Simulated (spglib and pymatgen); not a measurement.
**Eu$_{2}$ZnGe$_{3}$ in P6₃/mmc**

Space group P6₃/mmc (No. 194); a = b = 4.242 Å, c = 17.869 Å, α = β = 90.00°, γ = 120.00°

```
atom  site  symmetry       x       y       z
----  ----  --------  ------  ------  ------
Eu      4e       3m.  0.0000  0.0000  0.1290
Zn      2c      -6m2  0.3333  0.6667  0.2500
Ge      2d      -6m2  0.6667  0.3333  0.2500
Ge      4f       3m.  0.3333  0.6667  0.0246
```

Q: How many optical modes are there at Γ, of which symmetry, and which show in IR and Raman spectra?

A: Point group 6/mmm, 12 atoms in the primitive cell, 36 modes. Γ = 2A1g + 4B1g + 2E1g + 4E2g + 4A2u + 2B2u + 4E1u + 2E2u. Acoustic: A2u + E1u. IR active: 3A2u + 3E1u. Raman active: 2A1g + 2E1g + 4E2g. Silent: 4B1g + 2B2u + 2E2u. (Labels as in phonopy's character tables, standard setting.)

Structure: Materials Project mp-1095470, relaxed with DFT. Worked out with spglib and pymatgen to 0.01 Å.
